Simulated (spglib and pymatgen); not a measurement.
La$_{3}$Co: orthorhombic, a = 7.0374 Å, b = 10.0379 Å, c = 6.7771 Å, α = 90.00°, β = 90.00°, γ = 90.00°.

Task: Give the spacings of the planes (323) and (3 -1 3) and the angle between them.

Result: d(323) = 1.548 Å, d(3 -1 3) = 1.606 Å, angle between normals 27.2°; both lie in the zone [1 0 -1].

Task: Compute d for (023) and (3 2 -2) and their interplanar angle.

Result: d(023) = 2.060 Å, d(3 2 -2) = 1.800 Å, angle between normals 109.7°; both lie in the zone [-10 9 -6].

Task: Give the spacings of the planes (210) and (-1 -1 2) and the angle between them.

Result: d(210) = 3.321 Å, d(-1 -1 2) = 2.921 Å, angle between normals 119.2°; both lie in the zone [2 -4 -1].

The structure is the DFT-relaxed one (GGA, GGA+U or r2SCAN) of Materials Project entry mp-640095. By spglib and pymatgen, symprec 0.01 Å.
